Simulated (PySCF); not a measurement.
Gas-phase reaction: C4H10 (isobutane) + 4 CH3Cl ⇌ 6 CH3 + 2 CH2Cl2

Method: PySCF energies (xtb for GFN2) plus ideal-gas RRHO corrections (1 bar). The comparison is the NASA 1993 polynomial table, which mixes measured and estimated data. † marks an energy on the PBE0/def2-TZVP geometry and frequencies; other levels use their own. 6-31G* has spherical d functions here. Open shells (unrestricted): CH3 (multiplicity 2); the rest are closed-shell singlets. GFN2 has no spin-polarisation term.

Levels: a) ωB97M-V/def2-TZVP†; b) GFN2-xTB; c) BLYP/def2-TZVP†; d) HF/6-31G*; e) HF/def2-TZVP†.

### Question
Order the levels by the distance of their ΔH°(298 K) from the table for this reaction, closest first.

### Answer
a (+10 kJ), c (-100 kJ), d (-351 kJ), e (-391 kJ), b (+432 kJ)

The table gives 1153 kJ. The order holds for this reaction alone, and for the 1993 entries, some of which have been revised since.
